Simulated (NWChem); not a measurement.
Isomers of C$_{3}$H$_{6}$OSi, each optimised at PBE0/def2-SVP with NWChem, gas phase unless a solvent is named. Flexible species stand in one conformer each, which need not be the lowest.  Shieldings are non-relativistic GIAO values without spin-orbit effects.

A: C#CCO[SiH3]
B: C=C1C[SiH2]O1
C: C1=C[SiH2]OC1
D: [SiH3][C@@H]1C=CO1

Task: Rank them by 29Si shift against tetramethylsilane, PBE0/pcSseg-1 (ppm), lowest first.

Result: D (-60.2), A (-29.9), C (3.2), B (13.5)
